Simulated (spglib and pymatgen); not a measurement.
Space group P6₃/mmc (No. 194); a = 4.596 Å, b = 4.596 Å, c = 8.010 Å, α = 90.00°, β = 90.00°, γ = 120.00°

| atom | site | symmetry | x | y | z |
|---|---|---|---|---|---|
| Yb | 2a | -3m. | 0.0000 | 0.0000 | 0.0000 |
| Cu | 2d | -6m2 | 0.6667 | 0.3333 | 0.2500 |
| Bi | 2c | -6m2 | 0.3333 | 0.6667 | 0.2500 |

Q: Expand the sites to the full conventional cell.

A: 6 atoms, in fractional coordinates:

```csv
atom,x,y,z
Yb,0.0000,0.0000,0.0000
Yb,0.0000,0.0000,0.5000
Cu,0.3333,0.6667,0.7500
Cu,0.6667,0.3333,0.2500
Bi,0.3333,0.6667,0.2500
Bi,0.6667,0.3333,0.7500
```

Structure: Materials Project mp-22960, relaxed with DFT. (spglib and pymatgen; tolerance 0.01 Å.)
